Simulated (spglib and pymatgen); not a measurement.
**Sm₃Lu in P6₃/mmc**

Space group P6₃/mmc (No. 194); a = b = 7.330 Å, c = 5.705 Å, α = β = 90.00°, γ = 120.00°

| atom | site | symmetry | x | y | z |
|---|---|---|---|---|---|
| Sm | 6h | mm2 | 0.1683 | 0.3366 | 0.2500 |
| Lu | 2d | -6m2 | 0.6667 | 0.3333 | 0.2500 |

Problem. Do the factor-group analysis of the Γ-point phonons.

Solution. Point group 6/mmm, 8 atoms in the primitive cell, 24 modes. Γ = A1g + A2g + 2B1g + E1g + 3E2g + 2A2u + B1u + B2u + 3E1u + E2u. Acoustic: A2u + E1u. IR active: A2u + 2E1u. Raman active: A1g + E1g + 3E2g. Silent: A2g + 2B1g + B1u + B2u + E2u. (Labels as in phonopy's character tables, standard setting.)

The structure is the DFT-relaxed one (GGA, GGA+U or r2SCAN) of Materials Project entry mp-1187028. Worked out with spglib and pymatgen to 0.01 Å.
